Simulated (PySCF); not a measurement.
Gas-phase reaction: 2 GaCl3 + O ⇌ Ga2O + 3 Cl2

Computed with PySCF and rigid-rotor harmonic-oscillator thermochemistry at 1 bar. † marks an energy on the PBE0/def2-TZVP geometry and frequencies. CCSD(T) freezes the core. Open shells (unrestricted): O (multiplicity 3); the rest are closed-shell singlets. Spin-orbit splitting is ignored; it lowers the true energy and changes the entropy of O. B3LYP is the form with VWN-RPA correlation. Ga: all electrons, no relativistic terms. CCSD(T) isn't extrapolated to the basis-set limit.

B3LYP/def2-TZVP† gives ΔH°(298 K) = 490 kJ.

What do ωB97M-V/def2-TZVP†, CCSD(T)/def2-SVP†, PBE/def2-TZVP† give?

ωB97M-V/def2-TZVP†: 546 kJ; CCSD(T)/def2-SVP†: 690 kJ; PBE/def2-TZVP†: 452 kJ. For scale, ΔH°(298 K) is 490 kJ at this level, 546 kJ at ωB97M-V/def2-TZVP†, and runs from 47 to 911 kJ over the 19 levels computed.
